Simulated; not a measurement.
Records of electronic-structure calculations.

```
H-capped AlAs nanowire along [111] (40 atoms): support functions against a refer
1.0
    19.58599    0.00000    0.00000
     0.00000   16.54490    0.00000
     0.00000    0.00000    9.80514
Al As H
9 9 22
Direct
  0.39817 0.43015 0.32976
  0.29480 0.50107 0.99781
  0.39890 0.57254 0.66586
  0.60275 0.43341 0.33744
  0.49978 0.36459 0.66624
  0.50002 0.50303 0.99585
  0.50173 0.64231 0.33618
  0.60208 0.57161 0.66610
  0.70349 0.50107 0.99974
  0.39761 0.42983 0.58202
  0.29508 0.50346 0.24879
  0.39702 0.57162 0.91272
  0.60176 0.43112 0.58181
  0.50000 0.36304 0.91578
  0.50097 0.50020 0.24852
  0.50039 0.64059 0.58190
  0.60323 0.56971 0.91781
  0.70319 0.50172 0.24814
  0.39824 0.34207 0.27901
  0.33360 0.38821 0.63523
  0.29526 0.41278 0.94759
  0.22856 0.54747 0.94551
  0.29724 0.58798 0.29816
  0.23246 0.45866 0.30453
  0.33191 0.61616 0.61067
  0.39735 0.65744 0.96924
  0.60261 0.34078 0.27867
  0.66572 0.38911 0.63284
  0.49812 0.27302 0.61073
  0.56357 0.31841 0.96879
  0.43764 0.31923 0.96519
  0.56442 0.68780 0.27746
  0.43368 0.68783 0.27836
  0.49906 0.72656 0.63420
  0.66672 0.61659 0.61402
  0.60087 0.65683 0.96967
  0.70509 0.41186 0.94604
  0.76915 0.54760 0.94527
  0.76886 0.45756 0.30248
  0.70473 0.58852 0.30003
# method: Kohn-Sham DFT, PBE, PAW (set soft_2), plane waves (and 2 further levels or steps)
# program: unnamed code
# settings of one run: cutoff 420 eV, 1×1×2 k-mesh, Fermi-Dirac occupations, smearing width 0.05 eV
# cost: 7 runs, 4 min in all on 8 threads of Arm Neoverse V1, shared host (the runs of this entry)
# notes: The program’s warnings: xc potential rough in thin density. The geometry was built by rule and isn’t relaxed at this level: its force components are 0.44 eV/Å r.m.s. Beside vacuum, support functions can miss their usual error bounds without a warning.
# free energy per atom: -1222.2768 eV/atom
# r.m.s. force component: 0.4396 eV/Å
# spacing of highest filled and lowest empty level: 3.178 eV
# wall time of the 6 DFT runs: 4 min
```

[Logs are printed without paths, hosts, clocks, repeated set-up lines and the standing remarks that a program may print on its own settings, such as how far it seeks lower states.]

[Hosts, paths, dates, database ids (printed as entryN), source tags and the programs' standing remarks are cut or masked in the printed files.]
